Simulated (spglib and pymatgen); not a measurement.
This cell was written in a non-standard basis with a shifted origin.

```
Te2OsCl12
1.0
   -4.37927     5.05700    -9.52175
   -7.41634    -7.52849     2.54785
    2.92479    11.68605    -5.03658
Cl Os Te
12 1 2
Cartesian
 -4.87644   0.61529  -1.26820
 -0.69315  13.35324 -10.24152
  0.57756   5.60619  -2.94653
 -1.95145   7.12227  -7.28613
 -2.63967   6.54715  -4.00331
 -3.58821  -2.07923   0.19829
 -5.24456   8.51030  -8.29686
 -6.86851   1.82413  -5.80191
 -4.89227   4.88380  -6.63689
 -2.28737   2.92064  -2.34334
 -1.08893   0.15112  -0.86534
 -2.65549  10.81566  -9.37200
 -2.24743  12.00822 -11.35490
 -0.73528   6.63468  -5.34711
  0.61968  12.32476  -7.84095
```

What is the symmetry of this crystal? Give space group, standard cell and sites.

Triclinic, point group -1, Pearson symbol aP15; the primitive cell holds 15 atoms. Sites, in one of the equivalent choices of origin:

Space group P-1 (No. 2); a = 6.607 Å, b = 7.091 Å, c = 10.836 Å, α = 71.20°, β = 76.75°, γ = 63.73°

| atom | site | symmetry | x | y | z |
|---|---|---|---|---|---|
| Te | 2i | 1 | 0.2527 | 0.2565 | 0.2411 |
| Os | 1a | -1 | 0.0000 | 0.0000 | 0.0000 |
| Cl | 2i | 1 | 0.0275 | 0.6908 | 0.5833 |
| Cl | 2i | 1 | 0.4291 | 0.4310 | 0.3018 |
| Cl | 2i | 1 | 0.6108 | 0.2046 | 0.0102 |
| Cl | 2i | 1 | 0.0058 | 0.0226 | 0.2096 |
| Cl | 2i | 1 | 0.0691 | 0.3171 | 0.9065 |
| Cl | 2i | 1 | 0.5146 | 0.0886 | 0.6466 |

The structure is the DFT-relaxed one (GGA, GGA+U or r2SCAN) of Materials Project entry mp-28866. By spglib and pymatgen, symprec 0.01 Å.
